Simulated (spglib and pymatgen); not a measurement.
## ZrNb2ZnO8 structure problem

Here is the system:

```
ZrNb2ZnO8
1.0
    4.86369     0.00000     0.00000
    0.00000     5.88078     0.00000
   -0.06476     0.00000     5.14183
Zr Nb Zn O
1 2 1 8
Cartesian
  2.39946   3.94659   2.57092
  0.00000   4.87752   0.00000
 -0.03238   1.09324   2.57092
  2.43185   1.79893   0.00000
  1.04217   5.22154   3.48462
  3.75676   5.22154   1.65721
  3.77576   0.63454   4.20293
  1.02317   0.63454   0.93890
  1.25620   3.68019   0.81807
  3.54273   3.68019   4.32377
  3.54617   2.24822   1.77239
  1.25276   2.24822   3.36944
```

Task: What is the symmetry of this crystal? Give space group, standard cell and sites.

Result: Monoclinic, point group 2, Pearson symbol mP12; the primitive cell holds 12 atoms. Sites, in one of the equivalent choices of origin:

Space group P2 (No. 3); a = 4.864 Å, b = 5.881 Å, c = 5.142 Å, α = γ = 90.00°, β = 90.72°

| atom | site | symmetry | x | y | z |
|---|---|---|---|---|---|
| Zr | 1d | 2 | 0.5000 | 0.6711 | 0.5000 |
| Nb | 1a | 2 | 0.0000 | 0.8294 | 0.0000 |
| Nb | 1b | 2 | 0.0000 | 0.1859 | 0.5000 |
| Zn | 1c | 2 | 0.5000 | 0.3059 | 0.0000 |
| O | 2e | 1 | 0.2233 | 0.8879 | 0.6777 |
| O | 2e | 1 | 0.2128 | 0.1079 | 0.1826 |
| O | 2e | 1 | 0.2604 | 0.6258 | 0.1591 |
| O | 2e | 1 | 0.2663 | 0.3823 | 0.6553 |

Structure: Materials Project mp-1215249, relaxed with DFT. Worked out with spglib and pymatgen to 0.01 Å.
